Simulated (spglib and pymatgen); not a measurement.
Consider the following.

```cif
data_Ti2Zn
_chemical_formula_sum 'Ti2 Zn1'
_space_group_name_H-M_alt 'P 1'
_space_group_IT_number 1
_cell_length_a 5.70705
_cell_length_b 5.70705
_cell_length_c 5.70705
_cell_angle_alpha 149.305
_cell_angle_beta 149.305
_cell_angle_gamma 43.963
loop_
_space_group_symop_operation_xyz
  'x, y, z'
loop_
_atom_site_label
_atom_site_type_symbol
_atom_site_fract_x
_atom_site_fract_y
_atom_site_fract_z
_atom_site_occupancy
Ti1 Ti 0.66374 0.66374 0.00000 1
Ti2 Ti 0.33626 0.33626 0.00000 1
Zn1 Zn 0.00000 0.00000 0.00000 1
```

Determine the space group and list the independent atoms.

Tetragonal, point group 4/mmm, Pearson symbol tI6; the primitive cell holds 3 atoms. Sites, in one of the equivalent choices of origin:

Space group I4/mmm (No. 139); a = 3.021 Å, b = 3.021 Å, c = 10.584 Å, α = 90.00°, β = 90.00°, γ = 90.00°

| atom | site | symmetry | x | y | z |
|---|---|---|---|---|---|
| Ti | 4e | 4mm | 0.0000 | 0.0000 | 0.3363 |
| Zn | 2a | 4/mmm | 0.0000 | 0.0000 | 0.0000 |

The structure is the DFT-relaxed one (GGA, GGA+U or r2SCAN) of Materials Project entry mp-1014229. By spglib and pymatgen, symprec 0.01 Å.
